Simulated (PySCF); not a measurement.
Gas-phase reaction: 3 SiH4 + 2 C3H4 (allene) ⇌ 3 vinylsilane + H2

Computed with PySCF and rigid-rotor harmonic-oscillator thermochemistry at 1 bar. † marks an energy on the PBE0/def2-TZVP geometry and frequencies. All species are closed-shell singlets. B3LYP is the form with VWN-RPA correlation.

| level | ΔH°(298 K), kJ |
|---|---|
| B3LYP/def2-TZVP† | ___ |
| BLYP/def2-TZVP† | -121 |
| HF/def2-TZVP† | ___ |
| PBE/def2-TZVP† | -154 |
| LDA/def2-TZVP† | -182 |

Question: What belongs in the gaps?

Answer: 
- B3LYP/def2-TZVP†, ΔH°(298 K), kJ: -141
- HF/def2-TZVP†, ΔH°(298 K), kJ: -151
